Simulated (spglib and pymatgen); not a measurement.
```cif
data_Ce4K4O24Sb4Sr4
_chemical_formula_sum 'K4 Sr4 Ce4 Sb4 O24'
_space_group_name_H-M_alt 'Pnnn :1'
_space_group_IT_number 48
_space_group_name_Hall 'P 2 2 -1n'
_cell_length_a 8.43819
_cell_length_b 8.44645
_cell_length_c 8.47630
_cell_angle_alpha 90.000
_cell_angle_beta 90.000
_cell_angle_gamma 90.000
loop_
_space_group_symop_operation_xyz
  'x, y, z'
  '-x, -y, z'
  'x, -y, -z'
  '-x, y, -z'
  '-x+1/2, -y+1/2, -z+1/2'
  'x+1/2, y+1/2, -z+1/2'
  '-x+1/2, y+1/2, z+1/2'
  'x+1/2, -y+1/2, z+1/2'
loop_
_atom_site_label
_atom_site_type_symbol
_atom_site_symmetry_multiplicity
_atom_site_Wyckoff_symbol
_atom_site_fract_x
_atom_site_fract_y
_atom_site_fract_z
_atom_site_occupancy
K1 K 2 c 0.00000 0.00000 0.50000 1
K2 K 2 d 0.00000 0.50000 0.00000 1
Sr1 Sr 2 b 0.50000 0.00000 0.00000 1
Sr2 Sr 2 a 0.00000 0.00000 0.00000 1
Ce1 Ce 4 e 0.25000 0.25000 0.25000 1
Sb1 Sb 4 f 0.75000 0.75000 0.75000 1
O1 O 8 m 0.73670 0.22480 0.01300 1
O2 O 8 m 0.23580 0.01220 0.74700 1
O3 O 8 m 0.01270 0.73790 0.23690 1
```

Question: How many optical modes are there at Γ, of which symmetry, and which show in IR and Raman spectra?

Answer: Point group mmm, 40 atoms in the primitive cell, 120 modes. Γ = 9Ag + 13B1g + 13B2g + 13B3g + 15Au + 19B1u + 19B2u + 19B3u. Acoustic: B1u + B2u + B3u. IR active: 18B1u + 18B2u + 18B3u. Raman active: 9Ag + 13B1g + 13B2g + 13B3g. Silent: 15Au. (Labels as in phonopy's character tables, standard setting.)

Coordinates from mp-1522321 of the Materials Project (computed, not measured). (spglib and pymatgen; tolerance 0.01 Å.)
